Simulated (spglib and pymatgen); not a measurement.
## Sr2YCoCu2O7: one structure

Data:

```cif
data_Co2Cu4O14Sr4Y2
_chemical_formula_sum 'Sr4 Y2 Co2 Cu4 O14'
_space_group_name_H-M_alt 'P 1'
_space_group_IT_number 1
_cell_length_a 12.20373
_cell_length_b 12.20373
_cell_length_c 12.20373
_cell_angle_alpha 36.871
_cell_angle_beta 154.008
_cell_angle_gamma 154.308
loop_
_space_group_symop_operation_xyz
  'x, y, z'
loop_
_atom_site_label
_atom_site_type_symbol
_atom_site_fract_x
_atom_site_fract_y
_atom_site_fract_z
_atom_site_occupancy
Sr1 Sr 0.99860 0.63910 0.66430 1
Sr2 Sr 0.97480 0.33430 0.33570 1
Sr3 Sr 0.99860 0.83430 0.85950 1
Sr4 Sr 0.97480 0.13910 0.14050 1
Y1 Y 0.98670 0.98670 0.00000 1
Y2 Y 0.98670 0.48670 0.50000 1
Co1 Co 0.58430 0.76980 0.31450 1
Co2 Co 0.45530 0.26980 0.68550 1
Cu1 Cu 0.48360 0.05670 0.57090 1
Cu2 Cu 0.48580 0.91270 0.42910 1
Cu3 Cu 0.48360 0.41270 0.92690 1
Cu4 Cu 0.48580 0.55670 0.07310 1
O1 O 0.76660 0.62900 0.63760 1
O2 O 0.99140 0.12900 0.36240 1
O3 O 0.98450 0.30190 0.80660 1
O4 O 0.49530 0.17790 0.19340 1
O5 O 0.98450 0.67790 0.18260 1
O6 O 0.49530 0.80190 0.81740 1
O7 O 0.98670 0.79680 0.31910 1
O8 O 0.47770 0.66760 0.68090 1
O9 O 0.98670 0.16760 0.68990 1
O10 O 0.47770 0.29680 0.31010 1
O11 O 0.42980 0.64110 0.14090 1
O12 O 0.50020 0.28890 0.85910 1
O13 O 0.42980 0.78890 0.28870 1
O14 O 0.50020 0.14110 0.71130 1
```

**Question.** What is the symmetry of this crystal? Give space group, standard cell and sites.

**Answer.** Orthorhombic, point group mm2, Pearson symbol oI52; the primitive cell holds 26 atoms. Sites, in one of the equivalent choices of origin:

Space group Ima2 (No. 46); a = 23.155 Å, b = 5.489 Å, c = 5.427 Å, α = 90.00°, β = 90.00°, γ = 90.00°

```json
[
 {"atom": "Sr", "site": "8c", "symmetry": "1", "x": "0.1524", "y": "0.0119", "z": "0.0133"},
 {"atom": "Y", "site": "4a", "symmetry": "..2", "x": "0.0000", "y": "0.0000", "z": "0.0133"},
 {"atom": "Co", "site": "4b", "symmetry": "m..", "x": "0.7500", "y": "0.0645", "z": "0.4802"},
 {"atom": "Cu", "site": "8c", "symmetry": "1", "x": "0.0720", "y": "0.5011", "z": "0.0153"},
 {"atom": "O", "site": "4b", "symmetry": "m..", "x": "0.7500", "y": "0.1124", "z": "0.1210"},
 {"atom": "O", "site": "8c", "symmetry": "1", "x": "0.0620", "y": "0.2446", "z": "0.2601"},
 {"atom": "O", "site": "8c", "symmetry": "1", "x": "0.0646", "y": "0.7455", "z": "0.2678"},
 {"atom": "O", "site": "8c", "symmetry": "1", "x": "0.1761", "y": "0.4648", "z": "0.0350"}
]
```

Coordinates from mp-542434 of the Materials Project (computed, not measured). Analysis: spglib and pymatgen, 0.01 Å.
